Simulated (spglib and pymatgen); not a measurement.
```
Y(CoB)2
1.0
   -1.76718     1.76718     4.70583
    1.76718    -1.76718     4.70583
    1.76718     1.76718    -4.70583
Y Co B
1 2 2
Direct
  0.00000   0.00000   0.00000
  0.75000   0.25000   0.50000
  0.25000   0.75000   0.50000
  0.65466   0.65466   0.00000
  0.34534   0.34534   0.00000
```

Task: Give the reciprocal lattice vectors (with 2π) and the volume of the Brillouin zone.

Result: rows in 1/Å:
```
0.0000  1.7777  0.6676
1.7777  0.0000  0.6676
1.7777  1.7777  0.0000
```

Zone volume 4.220 Å⁻³.

Task: Reduce the Γ-centred 14×14×14 Monkhorst–Pack mesh by symmetry and time reversal: how many points are left?

Result: 244 of 2744.

Coordinates from mp-3515 of the Materials Project (computed, not measured). (spglib and pymatgen; tolerance 0.01 Å.)
